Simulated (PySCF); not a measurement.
Gas-phase reaction: 3 Sn(CH3)4 = 3 SnH2 + 2 CH3C(CH3)2CH3 + 2 CH3

Computed with PySCF and rigid-rotor harmonic-oscillator thermochemistry at 1 bar. † marks an energy on the PBE0/def2-TZVP geometry and frequencies; other levels use their own. MP2 and CCSD(T) freeze the core. Open shells (unrestricted): CH3 (multiplicity 2); the rest are closed-shell singlets. Sn: scalar-relativistic def2 core potential, no spin-orbit coupling. SnH2: computed as isolated molecules; such fragments, hydroxides, amides, oligomers or adducts are transient or little studied in the gas. MP2 isn't extrapolated to the basis-set limit; its ΔH°(298 K) is 642.4 kJ in def2-SVP and 808.8 kJ in def2-TZVPP. CCSD(T) isn't extrapolated to the basis-set limit. The harmonic model lacks anharmonicity and excited electronic states, which grow with temperature; levels with a mode under 35 cm⁻¹ are left out. Internal rotation in Sn(CH3)4, CH3C(CH3)2CH3 is treated as a harmonic vibration of one conformer, which makes the entropy rough.

ΔH° and ΔS° at 298 K: BLYP/def2-TZVP† 592 kJ, 455 J/K; CCSD(T)/def2-SVP† 554 kJ, 455 J/K; MP2/def2-SVP† 642 kJ, 455 J/K; MP2/def2-TZVPP† 809 kJ, 455 J/K; PBE/def2-SVP 612 kJ, 442 J/K.

### Question
With the heat capacities included, give log10 K (1 bar) at 500, 1000, 1200, 1400, 2500 K from BLYP/def2-TZVP†, CCSD(T)/def2-SVP†, MP2/def2-SVP†, MP2/def2-TZVPP†, PBE/def2-SVP.

### Answer
```json
[
 {"T (K)": "500", "BLYP/def2-TZVP†": "-38.4", "CCSD(T)/def2-SVP†": "-34.5", "MP2/def2-SVP†": "-43.7", "MP2/def2-TZVPP†": "-61.0", "PBE/def2-SVP": "-41.3"},
 {"T (K)": "1000", "BLYP/def2-TZVP†": "-8.7", "CCSD(T)/def2-SVP†": "-6.7", "MP2/def2-SVP†": "-11.3", "MP2/def2-TZVPP†": "-20.0", "PBE/def2-SVP": "-10.5"},
 {"T (K)": "1200", "BLYP/def2-TZVP†": "-3.9", "CCSD(T)/def2-SVP†": "-2.3", "MP2/def2-SVP†": "-6.1", "MP2/def2-TZVPP†": "-13.4", "PBE/def2-SVP": "-5.6"},
 {"T (K)": "1400", "BLYP/def2-TZVP†": "-0.6", "CCSD(T)/def2-SVP†": "0.8", "MP2/def2-SVP†": "-2.5", "MP2/def2-TZVPP†": "-8.7", "PBE/def2-SVP": "-2.1"},
 {"T (K)": "2500", "BLYP/def2-TZVP†": "7.7", "CCSD(T)/def2-SVP†": "8.5", "MP2/def2-SVP†": "6.7", "MP2/def2-TZVPP†": "3.2", "PBE/def2-SVP": "6.5"}
]
```
